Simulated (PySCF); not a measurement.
Gas-phase reaction: 2 H2CSiH2 + 2 (CH3)3Si = i-Si4H10 + 2 C4H8 (cis-2-butene)

Energies from PySCF, thermal terms from the rigid-rotor harmonic-oscillator model, ideal gas at 1 bar. † marks an energy on the PBE0/def2-TZVP geometry and frequencies. MP2 freezes the core. Open shells (unrestricted): (CH3)3Si (multiplicity 2); the rest are closed-shell singlets. B3LYP is the form with VWN-RPA correlation. H2CSiH2, (CH3)3Si: computed as isolated molecules; such fragments, hydroxides, amides, oligomers or adducts are transient or little studied in the gas. MP2 isn't extrapolated to the basis-set limit.

```json
[
 {"level": "B3LYP/def2-TZVP†", "ΔH°(298 K), kJ": "?"},
 {"level": "HF/def2-TZVP†", "ΔH°(298 K), kJ": "?"},
 {"level": "MP2/def2-SVP†", "ΔH°(298 K), kJ": "-341"},
 {"level": "PBE/def2-TZVP†", "ΔH°(298 K), kJ": "-299"},
 {"level": "r2SCAN/def2-TZVP†", "ΔH°(298 K), kJ": "-279"}
]
```

Some entries are withheld; supply them.


- B3LYP/def2-TZVP†, ΔH°(298 K), kJ: -296
- HF/def2-TZVP†, ΔH°(298 K), kJ: -286
